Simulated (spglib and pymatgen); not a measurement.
```
CELL_PARAMETERS angstrom
      2.22093     1.28225     8.14889
     -2.22093     1.28225     8.14889
      0.00000    -2.56450     8.14889
ATOMIC_POSITIONS crystal
  Dy 0.00000 0.00000 0.00000
  Tl 0.50000 0.50000 0.50000
  Te 0.73758 0.73758 0.73758
  Te 0.26242 0.26242 0.26242
```

Q: Give the reciprocal lattice vectors (with 2π) and the volume of the Brillouin zone.

A: rows in 1/Å:
```
 1.4145   0.8167   0.2570
-1.4145   0.8167   0.2570
 0.0000  -1.6334   0.2570
```

Zone volume 1.781 Å⁻³.

Q: Reduce the Γ-centred 10×10×10 Monkhorst–Pack mesh by symmetry and time reversal: how many points are left?

A: 116 of 1000.

Q: Which high-symmetry points and path would a band plot use?

A: Several could match; the one computed here: the path of Hinuma et al. (seekpath, lattice type hR1): Γ–T, T–H_2, H_0–L, L–Γ, Γ–S_0, S_2–F, F–Γ.

| point | k1 | k2 | k3 |
|---|---|---|---|
| Γ | 0.0000 | 0.0000 | 0.0000 |
| T | 0.5000 | 0.5000 | 0.5000 |
| H_2 | 0.8168 | 0.1832 | 0.5000 |
| H_0 | 0.5000 | -0.1832 | 0.1832 |
| L | 0.5000 | 0.0000 | 0.0000 |
| S_0 | 0.3416 | -0.3416 | 0.0000 |
| S_2 | 0.6584 | 0.0000 | 0.3416 |
| F | 0.5000 | 0.0000 | 0.5000 |

Structure: Materials Project mp-1007908, relaxed with DFT. By spglib and pymatgen, symprec 0.01 Å.
